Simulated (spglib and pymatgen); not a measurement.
Space group Fd-3m, origin choice 1 (No. 227); a = 11.9208 Å, b = 11.9208 Å, c = 11.9208 Å, α = 90.00°, β = 90.00°, γ = 90.00°

```csv
atom,site,symmetry,x,y,z
Hf,48f,2.mm,0.0000,0.0000,0.3137
Zn,32e,.3m,0.3317,0.3317,0.3317
Zn,16c,.-3m,0.1250,0.1250,0.1250
N,16d,.-3m,0.6250,0.6250,0.6250
```

Q: How many optical modes are there at Γ, of which symmetry, and which show in IR and Raman spectra?

A: Point group m-3m, 28 atoms in the primitive cell, 84 modes. Γ = 2A1g + 2Eg + 3T1g + 5T2g + 4A2u + 4Eu + 9T1u + 5T2u. Acoustic: T1u. IR active: 8T1u. Raman active: 2A1g + 2Eg + 5T2g. Silent: 3T1g + 4A2u + 4Eu + 5T2u. (Labels as in phonopy's character tables, standard setting.)

Q: State what symmetry allows for the dielectric, piezoelectric and elastic tensors.

A: 
```
Item                                                                                   Result
------------------------  -------------------------------------------------------------------
Point group                                                                              m-3m
Centre of inversion                                                                       yes
Chiral (Sohncke) group                                                                     no
Spontaneous polarisation                                                            forbidden
Dielectric tensor                                       1 independent; non-zero ε11, ε22, ε33
Piezoelectric tensor                                                                 all zero
Elastic tensor            3 independent; non-zero C11, C12, C13, C22, C23, C33, C44, C55, C66
```

(Cartesian frame: a along x, b in the xy plane; Voigt indices.)

Coordinates from mp-722913 of the Materials Project (computed, not measured). (spglib and pymatgen; tolerance 0.01 Å.)
